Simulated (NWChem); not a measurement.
Isomers of C$_{2}$H$_{5}$NOSi, each optimised at B3LYP/6-31G* with NWChem, gas phase unless a solvent is named. Flexible species stand in one conformer each, which need not be the lowest. Pople sets run with spherical d functions. Relative energies count from the lowest isomer at each level and are electronic, without zero-point energy, on those geometries.

A: C(/C=N/[SiH3])=O
B: O=C/N=C/[SiH3]
C: C(C[SiH2]O)#N
D: C1=N[SiH2]CO1

```json
[
 {"quantity": "relative energy, B3LYP/6-31G* (kcal/mol)", "A": "31.9", "B": "42.0", "C": "0.0", "D": "?"},
 {"quantity": "relative energy, LDA (Slater exchange, VWN5)/def2-TZVP (kcal/mol)", "A": "38.9", "B": "48.0", "C": "0.0", "D": "?"},
 {"quantity": "SMD solvation free energy in toluene, B3LYP/6-31G* (kcal/mol)", "A": "-3.1", "B": "-3.5", "C": "-4.8", "D": "?"}
]
```

Q: Fill in the missing entries.

A: 
- relative energy, B3LYP/6-31G* (kcal/mol), D: 16.9
- relative energy, LDA (Slater exchange, VWN5)/def2-TZVP (kcal/mol), D: 11.8
- SMD solvation free energy in toluene, B3LYP/6-31G* (kcal/mol), D: -2.6
